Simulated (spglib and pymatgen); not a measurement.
```yaml
crystal:
  lattice:
    - [8.69760, 0.00000, 0.00000]
    - [-4.34880, 7.53234, 0.00000]
    - [0.00000, 0.00000, 8.74845]
  atoms:
    - { symbol: Hf, position: [0.79985, 0.59970, 0.95531] }
    - { symbol: Hf, position: [0.20015, 0.40030, 0.04469] }
    - { symbol: Hf, position: [0.20015, 0.79985, 0.45531] }
    - { symbol: Hf, position: [0.79985, 0.20015, 0.54469] }
    - { symbol: Hf, position: [0.40030, 0.20015, 0.95531] }
    - { symbol: Hf, position: [0.59970, 0.79985, 0.04469] }
    - { symbol: Hf, position: [0.20015, 0.40030, 0.45531] }
    - { symbol: Hf, position: [0.79985, 0.59970, 0.54469] }
    - { symbol: Hf, position: [0.79985, 0.20015, 0.95531] }
    - { symbol: Hf, position: [0.20015, 0.79985, 0.04469] }
    - { symbol: Hf, position: [0.59970, 0.79985, 0.45531] }
    - { symbol: Hf, position: [0.40030, 0.20015, 0.54469] }
    - { symbol: Hf, position: [0.46193, 0.92385, 0.75000] }
    - { symbol: Hf, position: [0.53807, 0.07615, 0.25000] }
    - { symbol: Hf, position: [0.53807, 0.46193, 0.25000] }
    - { symbol: Hf, position: [0.46193, 0.53807, 0.75000] }
    - { symbol: Hf, position: [0.07615, 0.53807, 0.75000] }
    - { symbol: Hf, position: [0.92385, 0.46193, 0.25000] }
    - { symbol: Hf, position: [0.00000, 0.00000, 0.00000] }
    - { symbol: Hf, position: [0.00000, 0.00000, 0.50000] }
    - { symbol: Si, position: [0.66667, 0.33333, 0.75000] }
    - { symbol: Si, position: [0.33333, 0.66667, 0.25000] }
    - { symbol: Mo, position: [0.11566, 0.23132, 0.75000] }
    - { symbol: Mo, position: [0.88434, 0.76868, 0.25000] }
    - { symbol: Mo, position: [0.88434, 0.11566, 0.25000] }
    - { symbol: Mo, position: [0.11566, 0.88434, 0.75000] }
    - { symbol: Mo, position: [0.76868, 0.88434, 0.75000] }
    - { symbol: Mo, position: [0.23132, 0.11566, 0.25000] }
```

Task: Give it as an XYZ file.

Result: 
```xyz
28
Lattice="8.6976 0.0000 0.0000 -4.3488 7.5323 0.0000 0.0000 0.0000 8.7485" Properties=species:S:1:pos:R:3 pbc="T T T"
Hf     4.3488     4.5172     8.3575
Hf     0.0000     3.0152     0.3910
Hf    -1.7376     6.0247     3.9833
Hf     6.0864     1.5076     4.7652
Hf     2.6112     1.5076     8.3575
Hf     1.7376     6.0247     0.3910
Hf     0.0000     3.0152     3.9833
Hf     4.3488     4.5172     4.7652
Hf     6.0864     1.5076     8.3575
Hf    -1.7376     6.0247     0.3910
Hf     1.7376     6.0247     3.9833
Hf     2.6112     1.5076     4.7652
Hf     0.0000     6.9588     6.5613
Hf     4.3488     0.5736     2.1871
Hf     2.6711     3.4794     2.1871
Hf     1.6777     4.0530     6.5613
Hf    -1.6777     4.0530     6.5613
Hf     6.0265     3.4794     2.1871
Hf     0.0000     0.0000     0.0000
Hf     0.0000     0.0000     4.3742
Si     4.3488     2.5108     6.5613
Si     0.0000     5.0216     2.1871
Mo     0.0000     1.7424     6.5613
Mo     4.3488     5.7900     2.1871
Mo     7.1886     0.8712     2.1871
Mo    -2.8398     6.6611     6.5613
Mo     2.8398     6.6611     6.5613
Mo     1.5090     0.8712     2.1871
```

The structure is the DFT-relaxed one (GGA, GGA+U or r2SCAN) of Materials Project entry mp-1194467. Worked out with spglib and pymatgen to 0.01 Å.
